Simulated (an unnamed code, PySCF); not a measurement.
C₃H₇FOSi, SMILES O=C[C@H](F)[SiH2]C. Atoms are numbered in the order given.

```xyz
13

C     -2.4717     0.4957    -0.3919
Si    -1.0177    -0.1747     0.5761
C      0.5510     0.0044    -0.5254
F      0.6027     1.3014    -1.0047
C      1.8108    -0.3076     0.2268
O      2.0590    -1.3838     0.7000
H     -2.2468     1.5153    -0.7393
H     -2.6814    -0.1302    -1.2727
H     -3.3793     0.5313     0.2293
H     -0.7792     0.6224     1.8165
H     -1.1704    -1.6159     0.9266
H      0.4690    -0.6946    -1.3790
H      2.4966     0.5750     0.3285
```
Charge 0, spin multiplicity 1.

Geometry: PBE0-D3(BJ)/def2-SVP. The structure was generated by enumeration; whether it is a known compound was not checked. The values are those of a single conformer.

Two levels are set side by side: PBE-D3(BJ)/def2-SVP (unnamed code) and PBE0-D3(BJ)/def2-SVP (unnamed code). Each level has its own optimised geometry; the coordinates shown are those of the second. Frequencies come from the Hessian of PySCF at each geometry. Differences are taken from unrounded values.

```json
[
 {"quantity": "mean bond length (Å)", "PBE0-D3(BJ)": "1.366", "PBE-D3(BJ)": "1.377", "PBE-D3(BJ) minus PBE0-D3(BJ)": "0.011"},
 {"quantity": "bond C1–Si2 (Å)", "PBE0-D3(BJ)": "1.871", "PBE-D3(BJ)": "1.882", "PBE-D3(BJ) minus PBE0-D3(BJ)": "0.011"},
 {"quantity": "bond Si2–C3 (Å)", "PBE0-D3(BJ)": "1.925", "PBE-D3(BJ)": "1.939", "PBE-D3(BJ) minus PBE0-D3(BJ)": "0.014"},
 {"quantity": "bond C3–F4 (Å)", "PBE0-D3(BJ)": "1.384", "PBE-D3(BJ)": "1.400", "PBE-D3(BJ) minus PBE0-D3(BJ)": "0.016"},
 {"quantity": "bond C3–C5 (Å)", "PBE0-D3(BJ)": "1.500", "PBE-D3(BJ)": "1.508", "PBE-D3(BJ) minus PBE0-D3(BJ)": "0.008"},
 {"quantity": "bond C5–O6 (Å)", "PBE0-D3(BJ)": "1.201", "PBE-D3(BJ)": "1.215", "PBE-D3(BJ) minus PBE0-D3(BJ)": "0.014"},
 {"quantity": "bond C1–H7 (Å)", "PBE0-D3(BJ)": "1.100", "PBE-D3(BJ)": "1.108", "PBE-D3(BJ) minus PBE0-D3(BJ)": "0.008"},
 {"quantity": "bond C1–H8 (Å)", "PBE0-D3(BJ)": "1.101", "PBE-D3(BJ)": "1.108", "PBE-D3(BJ) minus PBE0-D3(BJ)": "0.008"},
 {"quantity": "bond C1–H9 (Å)", "PBE0-D3(BJ)": "1.100", "PBE-D3(BJ)": "1.108", "PBE-D3(BJ) minus PBE0-D3(BJ)": "0.008"},
 {"quantity": "bond Si2–H10 (Å)", "PBE0-D3(BJ)": "1.494", "PBE-D3(BJ)": "1.504", "PBE-D3(BJ) minus PBE0-D3(BJ)": "0.010"},
 {"quantity": "bond Si2–H11 (Å)", "PBE0-D3(BJ)": "1.491", "PBE-D3(BJ)": "1.502", "PBE-D3(BJ) minus PBE0-D3(BJ)": "0.011"},
 {"quantity": "bond C3–H12 (Å)", "PBE0-D3(BJ)": "1.106", "PBE-D3(BJ)": "1.115", "PBE-D3(BJ) minus PBE0-D3(BJ)": "0.009"},
 {"quantity": "bond C5–H13 (Å)", "PBE0-D3(BJ)": "1.122", "PBE-D3(BJ)": "1.135", "PBE-D3(BJ) minus PBE0-D3(BJ)": "0.012"},
 {"quantity": "highest harmonic wavenumber (cm⁻¹)", "PBE0-D3(BJ)": "3175", "PBE-D3(BJ)": "3089", "PBE-D3(BJ) minus PBE0-D3(BJ)": "-87"},
 {"quantity": "mean harmonic wavenumber (cm⁻¹)", "PBE0-D3(BJ)": "1231", "PBE-D3(BJ)": "1186", "PBE-D3(BJ) minus PBE0-D3(BJ)": "-45"},
 {"quantity": "zero-point energy (kcal/mol)", "PBE0-D3(BJ)": "58.07", "PBE-D3(BJ)": "55.97", "PBE-D3(BJ) minus PBE0-D3(BJ)": "-2.10"}
]
```

GGA bonds tend to be longer and softer than those of functionals with exact exchange. Differences between two approximate levels are no errors against the true value.
